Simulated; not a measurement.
Output of an unnamed-code run (abridged):

```
WARN dft: RAYON_NUM_THREADS=1 ignored (pool sized by the plan → 1); use --threads N
Pseudopotentials: kind: paw
Pseudopotential: In, paw, valence charge 13
Pseudopotential: P, paw, valence charge 5
Crystal: 2 atoms, lattice volume = 50.112 Å³
Basis set: ecut = 420 eV, 941 PW (Γ)
Bands: 13, of which v1, the nominal top of the filled ones, is band 9 counted from 1 (8 counted from 0)
Symmetry: 24 space group operations
Space group: F-43m (ITA 216), of the structure as read, at distance tolerance 3.7e-5 Å
k-points: 20 of 343 (time reversal used)
PAW frozen core: In, regenerated for the run's functional, and the local potential with it
PAW frozen core: P, regenerated for the run's functional, and the local potential with it
Initial density: superposition of atomic densities (chi_scale 0.1, normalization cell, long waves kept (reshape's long-wave potential 0.00 eV rms))
Initial wavefunctions: pseudopotential atomic-orbital guess
Eigensolver: davidson
Functional: x = slater, c = lda
SCF iter   1: F=—  HF=-6183.851538 eV  |F-HF|=—  |Δ(HF+E_count)|=         —  Δρ=3.25e-2  dr2=7.84e-1  ethr=3.10e-3  ⟨swp⟩=6.5  Hψ=1828  notcnv=0
all-band conjugate gradients solve this SCF's bands
preconditioner: auto → none
SCF iter   2: F=—  HF=-6183.619884 eV  |F-HF|=—  |Δ(HF+E_count)|=   2.32e-1  Δρ=1.52e-2  dr2=9.21e-2  ethr=3.10e-3  ⟨swp⟩=3.5  Hψ=667  notcnv=0
SCF iter   3: F=—  HF=-6183.599428 eV  |F-HF|=—  |Δ(HF+E_count)|=   2.05e-2  Δρ=5.78e-3  dr2=1.23e-2  ethr=5.11e-4  ⟨swp⟩=2.6  Hψ=455  notcnv=0
SCF iter   4: F=—  HF=-6183.596792 eV  |F-HF|=—  |Δ(HF+E_count)|=   2.64e-3  Δρ=7.06e-4  dr2=1.17e-4  ethr=6.86e-5  ⟨swp⟩=3.0  Hψ=509  notcnv=0
SCF iter   5: F=—  HF=-6183.596765 eV  |F-HF|=—  |Δ(HF+E_count)|=   2.72e-5  Δρ=1.41e-4  dr2=5.57e-6  ethr=6.50e-7  ⟨swp⟩=2.0  Hψ=432  notcnv=0
SCF iter   6: F=—  HF=-6183.596761 eV  |F-HF|=—  |Δ(HF+E_count)|=   4.37e-6  Δρ=1.76e-5  dr2=1.27e-7  ethr=3.09e-8  ⟨swp⟩=2.6  Hψ=422  notcnv=0
SCF iter   7: F=-6183.596761 eV  HF=-6183.596761 eV  |F-HF|=1.68e-9  |Δ(HF+E_count)|=   1.03e-8  Δρ=1.54e-6  dr2=2.03e-9  ethr=5.56e-10  ⟨swp⟩=6.8  Hψ=1315  notcnv=0
SCF 1 converged in 7 iterations: F = -6183.596761 eV  dr2 = 2.03e-9
SCF converged after 7 iterations
Free energy (F): -6183.596761 eV
Harris-Foulkes:  -6183.596761 eV  (|F-HF|=1.68e-9)
Internal energy: -6183.596761 eV  (E = F + TS)
E sigma→0 (E₀):  -6183.596761 eV
Entropy (-TS):   -0.000000 eV (-0.000 meV/atom)
Fermi energy:    7.095699 eV
--- Per-component energies (eV) ---
  E_band       = -55.574446
  E_kinetic    = 288.704789
  E_local      = -1333.103478  (includes V_loc(G=0)·N_el)
  E_nonlocal   = 363.902525
  E_hartree    = 532.130839
  E_xc         = -213.921698
  E_vxc        = -151.501553  (∫ρ·V_xc dr)
  E_paw        = -4599.207523  (= ΣΔE_a)
  E_vpaw       = -287.839025  (= ΣTr[D̂ρ^β])
  E_aug_tail   = 0.000083  (compensation charges beyond the density's cutoff)
  E_ewald      = -1222.504185
  E_core_change = 0.401886  (= ΣΔE_core)
  E_smearing   = -0.000000  (= −TS)
  E_closure    = 0.000000  (closes the sum)
  Σ components = -6183.596761   (vs F -6183.596761, Δ=0.00e0)
--- Forces (eV/Å), atoms counted from 1 ---
  atom   1  In     0.00000000     0.00000000    -0.00000000
  atom   2  P     -0.00000000     0.00000000    -0.00000000
  max |Σ_I F_I| component: 1.30e-16 eV/Å
--- Stress (GPa, compression-positive) ---
       -0.923074      -0.000000      -0.000000
        0.000000      -0.923074       0.000000
       -0.000000       0.000000      -0.923074
  P = ⅓ Tr σ = -0.9231 GPa (-9.231 kbar)
  The stress holds the Pulay correction. Without it, at fixed plane waves, as pw.x and ABINIT print it: P = -0.9395 GPa
--- Band table (eV; the first three rows and the last of 20) ---
  k-point 0: bands = ["-7.3591", "-7.3591", "-7.3591", "-7.2020", "-7.2020", "-4.7544", "6.8336", "6.8336", "6.8336", "7.3358", "10.7897", "10.7897", "10.7898"]
  k-point 1: bands = ["-7.3840", "-7.3494", "-7.3494", "-7.2019", "-7.2019", "-4.5189", "4.9414", "6.5901", "6.5901", "8.4066", "11.0263", "11.1426", "11.1426"]
  k-point 2: bands = ["-7.4363", "-7.3308", "-7.3308", "-7.1979", "-7.1979", "-3.8769", "2.7882", "6.1558", "6.1558", "8.3911", "11.5621", "11.5621", "12.4145"]
  k-point 19: bands = ["-7.5114", "-7.2976", "-7.2643", "-7.2235", "-7.1868", "-2.3050", "1.1258", "3.4989", "4.4153", "10.1276", "11.4256", "12.5823", "13.4604"]
```

The structure:

```xyz
2
Lattice="0.0000 2.9262 2.9262 2.9262 0.0000 2.9262 2.9262 2.9262 0.0000" Properties=species:S:1:pos:R:3 pbc="T T T"
In     0.0000     0.0000     0.0000
P      1.4631     1.4631     1.4631
```

Write an input that gives this output.

Other spellings and defaults could give the same log, and not every line can be read from it. The input that was run (DFT, LDA (PW92), plane waves, PAW files made with PBE):

Input for the unnamed code:
```yaml
# InP
crystal:
  lattice:
    - [0.00000000, 2.92619500, 2.92619500]
    - [2.92619500, 0.00000000, 2.92619500]
    - [2.92619500, 2.92619500, 0.00000000]
  atoms:
    - { symbol: In, position: [0.00000000, 0.00000000, 0.00000000] }
    - { symbol: P, position: [0.25000000, 0.25000000, 0.25000000] }
basis:
  ecutwfc: 420.0
kpoints:
  mp_grid:
    grid: [7, 7, 7]
hamiltonian:
  xc: lda
  pseudopotentials:
    paw: { folder: ./paw }
    kind: paw
scf:
  occupations:
    method: fermi_dirac
    width: 0.02
output:
  forces: true
  eigenvalues: true
  stress: true
```

The starting cell has typed, rounded lattice constants, without a prior relaxation at this level. Its lattice was rescaled by up to half a per cent. The unnamed code's pressure includes its estimate of the finite-basis (Pulay) stress.

The unnamed code is a quantum-chemistry and plane-wave program.
